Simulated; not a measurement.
**SrAgB in the AlB2 type: Migdal–Eliashberg transition temperature**

Aim: the phonon-mediated transition temperature of SrAgB in the AlB2 type at ambient pressure, over a range of μ*. The cell shown first is a relaxed one, from steps not shown here.

Calculated with an electronic-structure code; DFT PBE, scalar-relativistic, plane waves, PAW; PAW set soft_1.

The structure was built from a prototype and need not be the compound's stable phase.

## (1) The cell after earlier relaxation steps

It takes space group P-6m2 (No. 187, hexagonal). The conventional cell has a = 4.019 Å, b = 4.019 Å, c = 4.510 Å, α = 90.00°, β = 90.00°, γ = 120.00°. Nearest to Sr lie 6 Ag at 3.24 Å and 6 B at 3.24 Å. Nearest to B lie 3 Ag at 2.32 Å and 6 Sr at 3.24 Å. Nearest to Ag lie 3 B at 2.32 Å and 6 Sr at 3.24 Å. Farther neighbours are not listed.

## (2) Electron–phonon run: q 3×3×2, k 6×6×6, scattering 12×12×8

The run that gives the couplings also evaluates McMillan's and Allen and Dynes's formulas and, where asked, the Eliashberg equations, over a range of μ*.

input.yaml

```yaml
crystal:
  lattice:
    - [4.0189859024, -2.6054e-06, 0.0]
    - [-2.0094906949, 3.4805451916, 0.0]
    - [0.0, 0.0, 4.510162054]
  atoms:
    - { symbol: Sr, position: [0.0, 0.0, 0.0] }
    - { symbol: B, position: [0.3333333333, 0.6666666667, 0.5] }
    - { symbol: Ag, position: [0.6666666667, 0.3333333333, 0.5] }
kpoints:
  mp_grid: { grid: [6, 6, 6] }
hamiltonian:
  xc: pbe
  pseudopotentials: { kind: paw, paw: { folder: soft_1 } }
scf:
  occupations: { method: methfessel_paxton, width: 0.2 }
output:
  eigenvalues: true
phonons:
  method: dfpt
  qmesh: [3, 3, 2]
  temperatures: { t_max: 1000, t_step: 50 }
  qpath:
    path:
      - [[0.0, 0.0, 0.0], [0.5, 0.0, 0.0], [0.33333333, 0.33333333, 0.0], [0.0, 0.0, 0.0], [0.0, 0.0, 0.5], [0.5, 0.0, 0.5], [0.33333333, 0.33333333, 0.5], [0.0, 0.0, 0.5]]
      - [[0.5, 0.0, 0.5], [0.5, 0.0, 0.0]]
      - [[0.33333333, 0.33333333, 0.5], [0.33333333, 0.33333333, 0.0]]
    npoints: 10
  electrical_resistivity:
    mesh: [12, 12, 8]
    temperatures: [20.0, 50.0, 77.0, 100.0, 150.0, 200.0, 300.0, 400.0, 600.0, 800.0]
  superconductivity: { mesh: [12, 12, 8] }
```

Run with:

```
$ dft run input.yaml --threads 4 --pin off --max-ram 12288MiB --backend cpu --events-out ev --progress --plain --runs-dir out
```

Numbers of over 12 decimals in the logs are rounded to 6 here.

Output:

```text
Warning: phonons: the dynamical matrix that this run interpolates holds no multipole term above the dipole-dipole one, and a site of this crystal is no centre of inversion, so its interpolated transverse optical and acoustic branches and sound speeds can stay off near Gamma, and the density of states and the thermodynamics with them. What a run solves at a wave vector of phonons.qpoints, Gamma apart, where the deck admits one, is free of this, and under fd what a larger phonons.supercell samples
Engine: dft, x86_64-unknown-linux-gnu
Pseudopotentials: kind: paw
Pseudopotential: Sr, paw, valence charge 10, recommended cutoff 420 eV (normal), soft_1/Sr.paw
Pseudopotential: B, paw, valence charge 3, recommended cutoff 420 eV (normal), soft_1/B.paw
Pseudopotential: Ag, paw, valence charge 19, recommended cutoff 420 eV (normal), soft_1/Ag.paw
Functional definition: PBE
  parameter kappa = 0.804
  parameter beta = 0.066725
  exchange = pbe_x(kappa = kappa, mu = beta*pi^2/3)
  correlation = pbe_c(beta = beta)
Crystal: 3 atoms, lattice volume = 63.089 Å³
Basis set: ecut = 420 eV, 1239 PW (Γ), exchange–correlation on 54×54×64 points (8 copies of the dense FFT grid, shifted against one another)
Bands: 20, of which v1, the nominal top of the filled ones, is band 16 counted from 1 (15 counted from 0)
Symmetry: 12 space group operations
k-points: 28 of 216 (time reversal used)
Non-local potential: Sr, projectors of the file, l = 0: 3, l = 1: 2, l = 2: 2
Non-local potential: B, projectors of the file, l = 0: 2, l = 1: 2, l = 2: 1
Non-local potential: Ag, projectors of the file, l = 0: 3, l = 1: 2, l = 2: 2, l = 3: 1
PAW form: soft (Blöchl's): semilocal exchange-correlation on the pseudo side does not see the compensation charge
PAW one-centre angular grid: Sr, 110 points (default); XC on 64 Gauss nodes
PAW one-centre angular grid: B, 110 points (default); XC on 64 Gauss nodes
PAW one-centre angular grid: Ag, 590 points (default); XC on 64 Gauss nodes
Initial density: superposition of atomic densities (chi_scale 0.1, normalization cell, long waves kept (reshape's long-wave potential 0.00 eV rms))
Initial wavefunctions: pseudopotential atomic-orbital guess
Functional: x = pbe(κ = 0.804, μ = 0.219515), c = pbe(β = 0.066725)
SCF iter   1: F=—  HF=-11294.845558 eV  |F-HF|=—  |Δ(HF+E_count)|=         —  Δρ=1.91e-1  dr2=3.42e1  ethr=3.10e-3  ⟨swp⟩=6.9  Hψ=3279  notcnv=0
preconditioner: auto → Resta (q_TF=auto, 2.436 Å⁻¹)  ε∞=6.2  [insulator: Δε(μ)=0.143 eV  Ē_g=9.595 eV  σ=0.200 eV  W_gap=0.55  n_scr=20 (ndim 8)  ℏωp=21.9 eV  f_vac=0.000  D(μ)=1.91/eV (n_scr^D=20)  ε∞_Penn≈6.2]
SCF iter   2: F=—  HF=-11291.199123 eV  |F-HF|=—  |Δ(HF+E_count)|=    3.65e0  S|Δr|=    0.00e0  Δρ=8.03e-2  dr2=7.27e0  ethr=3.10e-3  ⟨swp⟩=2.6  Hψ=1388  notcnv=0  defer=5
preconditioner: auto → Kerker (q_TF=auto, 2.436 Å⁻¹)  [metal: Δε(μ)=0.090 eV  Ē_g=9.962 eV  σ=0.200 eV  W_gap=0.35  n_scr=20 (ndim 8)  ℏωp=21.9 eV  f_vac=0.000  D(μ)=1.11/eV (n_scr^D=2)]
SCF iter   3: F=—  HF=-11289.993988 eV  |F-HF|=—  |Δ(HF+E_count)|=    1.21e0  S|Δr|=    0.00e0  Δρ=2.62e-2  dr2=9.75e-1  ethr=3.10e-3  ⟨swp⟩=2.2  Hψ=1090  notcnv=0  defer=5
SCF iter   4: F=—  HF=-11289.743161 eV  |F-HF|=—  |Δ(HF+E_count)|=   2.51e-1  S|Δr|=    0.00e0  Δρ=4.37e-3  dr2=2.93e-2  ethr=3.05e-3  ⟨swp⟩=2.3  Hψ=942  notcnv=0  defer=4
SCF iter   5: F=—  HF=-11289.736028 eV  |F-HF|=—  |Δ(HF+E_count)|=   7.13e-3  S|Δr|=    0.00e0  Δρ=1.36e-3  dr2=1.58e-3  ethr=9.16e-5  ⟨swp⟩=2.0  Hψ=864  notcnv=0  defer=4
SCF iter   6: F=—  HF=-11289.736093 eV  |F-HF|=—  |Δ(HF+E_count)|=   6.49e-5  S|Δr|=    0.00e0  Δρ=2.95e-4  dr2=8.86e-5  ethr=4.94e-6  ⟨swp⟩=2.2  Hψ=818  notcnv=0  defer=4
SCF iter   7: F=—  HF=-11289.736107 eV  |F-HF|=—  |Δ(HF+E_count)|=   1.40e-5  S|Δr|=    0.00e0  Δρ=1.07e-4  dr2=1.26e-5  ethr=2.77e-7  ⟨swp⟩=2.6  Hψ=848  notcnv=0  defer=4
SCF iter   8: F=—  HF=-11289.736097 eV  |F-HF|=—  |Δ(HF+E_count)|=   1.01e-5  S|Δr|=    0.00e0  Δρ=2.79e-5  dr2=8.85e-7  ethr=3.95e-8  ⟨swp⟩=2.1  Hψ=796  notcnv=0  defer=4
SCF iter   9: F=—  HF=-11289.736103 eV  |F-HF|=—  |Δ(HF+E_count)|=   5.48e-6  S|Δr|=    0.00e0  Δρ=9.83e-6  dr2=1.25e-7  ethr=2.76e-9  ⟨swp⟩=2.0  Hψ=866  notcnv=0  defer=4
SCF iter  10: F=—  HF=-11289.736103 eV  |F-HF|=—  |Δ(HF+E_count)|=   1.49e-8  S|Δr|=    0.00e0  Δρ=2.11e-6  dr2=4.69e-9  ethr=3.92e-10  ⟨swp⟩=2.1  Hψ=764  notcnv=0  defer=4
[...]
SCF 1 converged in 13 iterations: F = -11289.736103 eV  dr2 = 4.76e-12
  greatest PAW one-centre occupation: 1.002 electrons in one spin orbital (limit 2), on the Ag atom at site 2 (counted from 0), in its partial waves of l = 0
Initial density: read from a saved state, or passed on in memory by an earlier SCF of this step, an earlier step, the calling program or the single point that the run made first
[...]
eigensolver tolerance schedule: the retry pair's looser diagonalisation over-reported the residual by 2217941.32 of it (diagonalisation noise at an unbounded share of the residual, at the tolerance the schedule requests for it); recorded, not acted on — ethr = c·dr2/N_el stays at c = 1.0e-1
preconditioner: auto → Kerker (q_TF=auto, 2.436 Å⁻¹)  [metal: Δε(μ)=0.057 eV  Ē_g=10.740 eV  σ=0.200 eV  W_gap=0.23  n_scr=20 (ndim 8)  ℏωp=21.9 eV  f_vac=0.000  D(μ)=1.86/eV (n_scr^D=20)]
[...]
SCF 2 converged in 5 iterations: F = -11289.736103 eV  dr2 = 2.62e-12
phonons: the bands overlap, so this run is a metal and interpolates without the dipole-dipole term. If the crystal is really an insulator or semiconductor, its LO-TO splitting is missing
NSCF: frozen V_eff on 28 k-points
NSCF: frozen V_eff on 80 k-points
DFPT response loops at q = (0, 0, 0) (fractional): preconditioner auto → Kerker (q_TF=auto, 2.436 Å⁻¹) (partly filled bands, converged f_vac=0.000); β = 1.00, the filter's whole step (`scf.mixing.beta` (0.50) is not read by the response loops under this deck's `scf.mixing.preconditioner`; to damp them name `kerker` or `kerker_dos`, under which they read `scf.mixing.beta`, and type it under 1.00, their step now; both keys bind the ground state too); Broyden in place of MSR1
NSCF: frozen V_eff on 160 k-points
DFPT response loops at q = (0, 0, -0.5) (fractional): mixed as the last ones told, above
NSCF: frozen V_eff on 288 k-points
DFPT response loops at q = (0, 0.333333, 0) (fractional): mixed as the last ones told, above
NSCF: frozen V_eff on 288 k-points
DFPT response loops at q = (0, 0.333333, -0.5) (fractional): mixed as the last ones told, above
NSCF: frozen V_eff on 288 k-points
[...]
150.00      3.2693e1              no      1.7822e1      1.7822e1      6.2433e1        3.5743e1          3.2062e1
    200.00      4.7155e1              no      2.5715e1      2.5715e1      9.0035e1        5.1131e1          4.6181e1
    300.00      7.5346e1              no      4.1076e1      4.1076e1      1.4389e2        8.1281e1          7.3754e1
    400.00      1.0268e2              no      5.5853e1      5.5853e1      1.9633e2        1.1058e2          1.0054e2
    600.00      1.5424e2              no      8.3557e1      8.3557e1      2.9560e2        1.6615e2          1.5130e2
    800.00      2.0099e2              no      1.0876e2      1.0876e2      3.8543e2        2.1736e2          1.9773e2
  mean free path at 20 K (of a tensor a third of its trace): 649 nm by what each carries, 481 by the Fermi surface alone
  Hall coefficient in a weak field at 20 K (a third of the trace): 2.136e-10 m³/C (how far it moves between the two finest meshes is not known); by each state's relaxation time: 2.293e-10 m³/C; by a constant relaxation time: 1.808e-10 m³/C
  mean free path at 50 K (of a tensor a third of its trace): 34.7 nm by what each carries, 29.4 by the Fermi surface alone
  Hall coefficient in a weak field at 50 K (a third of the trace): 1.749e-10 m³/C (how far it moves between the two finest meshes is not known); by each state's relaxation time: 1.695e-10 m³/C; by a constant relaxation time: 1.795e-10 m³/C
  mean free path at 77 K (of a tensor a third of its trace): 13.5 nm by what each carries, 11.8 by the Fermi surface alone
  Hall coefficient in a weak field at 77 K (a third of the trace): 1.764e-10 m³/C (how far it moves between the two finest meshes is not known); by each state's relaxation time: 1.555e-10 m³/C; by a constant relaxation time: 1.789e-10 m³/C
  mean free path at 100 K (of a tensor a third of its trace): 8.57 nm by what each carries, 7.58 by the Fermi surface alone
  Hall coefficient in a weak field at 100 K (a third of the trace): 1.771e-10 m³/C (how far it moves between the two finest meshes is not known); by each state's relaxation time: 1.513e-10 m³/C; by a constant relaxation time: 1.786e-10 m³/C
  mean free path at 150 K (of a tensor a third of its trace): 4.69 nm by what each carries, 4.20 by the Fermi surface alone
  Hall coefficient in a weak field at 150 K (a third of the trace): 1.764e-10 m³/C (how far it moves between the two finest meshes is not known); by each state's relaxation time: 1.483e-10 m³/C; by a constant relaxation time: 1.782e-10 m³/C
  mean free path at 200 K (of a tensor a third of its trace): 3.23 nm by what each carries, 2.91 by the Fermi surface alone
  Hall coefficient in a weak field at 200 K (a third of the trace): 1.751e-10 m³/C (how far it moves between the two finest meshes is not known); by each state's relaxation time: 1.470e-10 m³/C; by a constant relaxation time: 1.778e-10 m³/C
  mean free path at 300 K (of a tensor a third of its trace): 2.02 nm by what each carries, 1.82 by the Fermi surface alone
  Hall coefficient in a weak field at 300 K (a third of the trace): 1.713e-10 m³/C (how far it moves between the two finest meshes is not known); by each state's relaxation time: 1.440e-10 m³/C; by a constant relaxation time: 1.762e-10 m³/C
  mean free path at 400 K (of a tensor a third of its trace): 1.48 nm by what each carries, 1.34 by the Fermi surface alone
  Hall coefficient in a weak field at 400 K (a third of the trace): 1.657e-10 m³/C (how far it moves between the two finest meshes is not known); by each state's relaxation time: 1.396e-10 m³/C; by a constant relaxation time: 1.740e-10 m³/C
  mean free path at 600 K (of a tensor a third of its trace): 1.00 nm by what each carries, 0.893 by the Fermi surface alone
  Hall coefficient in a weak field at 600 K (a third of the trace): 1.519e-10 m³/C (how far it moves between the two finest meshes is not known); by each state's relaxation time: 1.289e-10 m³/C; by a constant relaxation time: 1.689e-10 m³/C
  mean free path at 800 K (of a tensor a third of its trace): 0.791 nm by what each carries, 0.686 by the Fermi surface alone
  Hall coefficient in a weak field at 800 K (a third of the trace): 1.384e-10 m³/C (how far it moves between the two finest meshes is not known); by each state's relaxation time: 1.189e-10 m³/C; by a constant relaxation time: 1.643e-10 m³/C
  the resistivity times a path that all electrons share, by the Fermi surface of the deck's mesh alone (a third of the trace): 1.169e-15 Ω·m²
  not converged in the mesh (λ; λ_tr; the resistivity at 20 K by 29.32 %; the resistivity at 50 K by 15.28 %; the resistivity at 77 K by 12.71 %; the resistivity at 100 K by 11.75 %; the resistivity at 150 K by 11.04 %; the resistivity at 200 K by 11.09 %; the resistivity at 300 K by 11.48 %; the resistivity at 400 K by 11.52 %; the resistivity at 600 K by 11.19 %; the resistivity at 800 K by 12.98 %): between neighb [...]
  vibrations of 18 cells: unjudged by the run; compare a larger repeat
  the changes of the potential over all sites missed a rigid shift's by 0.00 % (the site terms' by 0.01 %)
  at the force constants' own smearing the fine mesh and the k-points of their solves give squared frequencies that differ by 63.0 % of the larger at the most, at (0.3333, 0.3333, -0.5)
--- Superconductivity: potentials and phonons of a 3×3×2 supercell ---
           mesh         λ    ħω_log (meV)  μ* declared at (meV)
        12×12×8    1.1277          14.572               19.686
          6×6×4    1.0431          15.318               20.175
  λ by the species' shares of the modes' patterns: Sr 0.2765, B 0.5374, Ag 0.3138
  with the Fermi level up to 43.6 meV (the hardest mode) off, states and modes as they are: density of states 1.3214 to 1.4692 /eV of one spin and cell, λ 1.1277 to 1.1599
  transition temperature on the deck's mesh (K), isotropic and anisotropic, restricted to the Fermi surface (FSR) and over the full bandwidth (FBW), and the last with the density of states resolved in a narrower window:
        μ*   McMillan   Allen–Dynes      iso. FSR      iso. FBW    aniso. FSR    aniso. FBW  narrow window
      0.08     15.135        16.602        16.065        16.183        17.181        17.226         17.247
      0.10     13.983        15.206        14.474        14.568        15.620        15.651         15.671
      0.12     12.844        13.863        12.965        13.040        14.136        14.158         14.175
      0.13     12.280        13.211        12.241        12.309        13.422        13.442         13.457
      0.14     11.721        12.571        11.538        11.601        12.729        12.747         12.760
      0.16     10.619        11.326        10.197        10.252        11.401        11.419         11.427
      0.20      8.496         8.980         7.779         7.829         8.988         9.014          9.010
  isotope coefficients −∂ln Tc/∂ln M under μ* = 0.13, the force constants as they are, of the isotropic transitions restricted to the Fermi surface and over the full bandwidth: Sr 0.062 and 0.062, B 0.292 and 0.296, Ag 0.096 and 0.097
  gaps at the Fermi level over the full bandwidth under μ* = 0.1, 3.913 K: 1.645 to 3.698 meV
  gaps at the Fermi level over the full bandwidth under μ* = 0.13, 3.360 K: 1.322 to 3.168 meV
  gaps at the Fermi level over the full bandwidth under μ* = 0.16, 2.855 K: 1.045 to 2.684 meV
  not converged in the mesh (λ, the transition temperature): between neighbouring meshes, the two finest first, λ moves by 7.50 % and the anisotropic transition temperature over the full bandwidth at μ* = 0.13 by 8.63 %; converged means that the two finest part by at most 2.00 % and 5.00 %
  vibrations of 18 cells: unjudged by the run; compare a larger repeat
  the changes of the potential over all sites missed a rigid shift's by 0.00 % (the site terms' by 0.01 %)
  at the force constants' own smearing the fine mesh and the k-points of their solves give squared frequencies that differ by 63.0 % of the larger at the most, at (0.3333, 0.3333, -0.5)
[key lines of the parts left out:]
SCF converged after 13 iterations
Free energy (F): -11289.736103 eV
Fermi energy:    10.237165 eV
```

It took 4.5 min on 4 threads of Intel Xeon Platinum 8488C (Sapphire Rapids), shared host; peak memory 4 GiB.

This step gave:

```
volume per atom                                                                : 21.03 Å³/atom
metallic on mesh                                                               : yes
gap on the k-mesh                                                              : 0 eV
zero point energy                                                              : 0.08791 eV/cell
share of imaginary modes in the plain interpolation between solved wavevectors : 0
highest frequency, solved or plainly interpolated                              : 345.0 cm⁻¹
Debye temperature (second moment)                                              : 340 K
resistivity at 300 K                                                           : 75.35 μΩ cm, mean of the axes
coupling constant λ                                                            : 1.128
density of states at the Fermi level                                           : 1.352 states/eV a spin and cell
log mean phonon energy ħω_log                                                  : 14.57 meV
transport coupling constant λ_tr                                               : 1.438, 1.438, 1.131 (xx, yy, zz)
Drude plasma energy                                                            : 6.035, 6.035, 2.968 eV (xx, yy, zz)
resistivity times mean free path                                               : 8.7, 8.7, 17.68 × 10⁻¹⁶ Ω m² (xx, yy, zz)
second-moment phonon energy ħω₂                                                : 19.69 meV
```

Transition temperatures:

```csv
μ*,McMillan Tc (K),Allen–Dynes Tc (K),isotropic Fermi-surface Tc (K),isotropic full bandwidth Tc (K),anisotropic Fermi-surface Tc (K),anisotropic full bandwidth Tc (K),anisotropic narrow window Tc (K)
0.08,15.1,16.6,16.1,16.2,17.2,17.2,17.2
0.1,14,15.2,14.5,14.6,15.6,15.7,15.7
0.12,12.8,13.9,13,13,14.1,14.2,14.2
0.13,12.3,13.2,12.2,12.3,13.4,13.4,13.5
0.14,11.7,12.6,11.5,11.6,12.7,12.7,12.8
0.16,10.6,11.3,10.2,10.3,11.4,11.4,11.4
0.2,8.5,8.98,7.78,7.83,8.99,9.01,9.01
```

(Part 1 of 3 ends here.)

[Logs are printed without paths, hosts, clocks, repeated set-up lines and the standing remarks that a program may print on its own settings, such as how far it seeks lower states.]

[Hosts, paths, dates, database ids (printed as entryN), source tags and the programs' standing remarks are cut or masked in the printed files.]
